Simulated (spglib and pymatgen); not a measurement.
## Y$_{4}$C$_{7}$ in P2₁/c

Space group P2₁/c (No. 14); a = 3.7100 Å, b = 13.7120 Å, c = 6.4671 Å, α = 90.00°, β = 104.64°, γ = 90.00°

| atom | site | symmetry | x | y | z |
|---|---|---|---|---|---|
| Y | 4e | 1 | 0.6329 | 0.0554 | 0.2603 |
| Y | 4e | 1 | 0.0550 | 0.8370 | 0.1607 |
| C | 2a | -1 | 0.0000 | 0.0000 | 0.0000 |
| C | 4e | 1 | 0.5320 | 0.2161 | 0.0763 |
| C | 4e | 1 | 0.3799 | 0.3035 | 0.0470 |
| C | 4e | 1 | 0.2671 | 0.3953 | 0.0494 |

Decompose the zone-centre vibrations into irreducible representations and say which are IR or Raman active.

Point group 2/m, 22 atoms in the primitive cell, 66 modes. Γ = 15Ag + 15Bg + 18Au + 18Bu. Acoustic: Au + 2Bu. IR active: 17Au + 16Bu. Raman active: 15Ag + 15Bg. Silent: none. (Labels as in phonopy's character tables, standard setting.)

State what symmetry allows for the dielectric, piezoelectric and elastic tensors.


```
Quantity                                                                                                     Value
------------------------  ----------------------------------------------------------------------------------------
Point group                                                                                                    2/m
Centre of inversion                                                                                            yes
Chiral (Sohncke) group                                                                                          no
Spontaneous polarisation                                                                                 forbidden
Dielectric tensor                                                       4 independent; non-zero ε11, ε22, ε33, ε13
Piezoelectric tensor                                                                                      all zero
Elastic tensor            13 independent; non-zero C11, C12, C13, C15, C22, C23, C25, C33, C35, C44, C46, C55, C66
```

(Cartesian frame: b along y, a along x; Voigt indices.)

The structure is the DFT-relaxed one (GGA, GGA+U or r2SCAN) of Materials Project entry mp-9530. Analysis: spglib and pymatgen, 0.01 Å.
